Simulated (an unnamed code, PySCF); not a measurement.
Isomers of C3H6O: 1 is O=C(C)C, 2 is C(O)C=C; one conformer of each (the lowest of an xTB search), B3LYP-D3(BJ)/def2-TZVP minima.
Isomer 1 (charge 0, multiplicity 1, Z-matrix in Å and degrees):
```
C
O 1 1.2088
C 1 1.5129 2 121.80
H 3 1.0874 1 110.09 2 -0.69
H 3 1.0930 4 109.81 1 121.54
H 3 1.0931 4 109.73 5 117.14
C 1 1.5129 2 121.80 3 179.99
H 7 1.0873 1 110.09 2 -0.55
H 7 1.0930 8 109.79 1 121.50
H 7 1.0930 8 109.74 9 117.14
```
Isomer 2 (charge 0, multiplicity 1, Z-matrix in Å and degrees):
```
C
C 1 1.3260
H 2 1.0817 1 121.34
H 2 1.0828 3 117.13 1 178.98
H 1 1.0869 2 119.87 3 0.14
C 1 1.4997 5 114.75 2 179.67
H 6 1.0940 1 109.58 5 67.00
H 6 1.0995 7 106.30 1 117.62
O 6 1.4158 7 105.78 8 118.06
H 9 0.9641 6 108.26 7 179.88
```

No zero-point or thermal terms.

The values were computed with the unnamed code with Gaussian orbitals; PySCF for M06-2X, the dispersion terms. Each number belongs to the level named beside it.

Task: Estimate the electronic energy of isomer 2 less that of isomer 1 that r2SCAN-D4/def2-TZVPP returns for this input.

Result: 1.01 eV

Task: What is the computed electronic energy of isomer 2 less that of isomer 1 (BHLYP-D4/def2-TZVPP)?

Result: 0.94 eV

Task: Predict the electronic energy of isomer 2 less that of isomer 1 from M06-2X/def2-TZVPP.

Result: 0.87 eV
